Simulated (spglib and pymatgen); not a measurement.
Space group I4mm (No. 107); a = 4.243 Å, b = 4.243 Å, c = 9.940 Å, α = 90.00°, β = 90.00°, γ = 90.00°

```
atom  site  symmetry       x       y       z
----  ----  --------  ------  ------  ------
Nd      2a       4mm  0.0000  0.0000  0.9981
Si      2a       4mm  0.0000  0.0000  0.4196
Si      4b      2mm.  0.0000  0.5000  0.2607
Os      2a       4mm  0.0000  0.0000  0.6549
```

Q: Do the factor-group analysis of the Γ-point phonons.

A: Point group 4mm, 5 atoms in the primitive cell, 15 modes. Γ = 4A1 + B1 + 5E. Acoustic: A1 + E. IR active: 3A1 + 4E. Raman active: 3A1 + B1 + 4E. Silent: none. (Labels as in phonopy's character tables, standard setting.)

The structure is the DFT-relaxed one (GGA, GGA+U or r2SCAN) of Materials Project entry mp-1068775. Worked out with spglib and pymatgen to 0.01 Å.
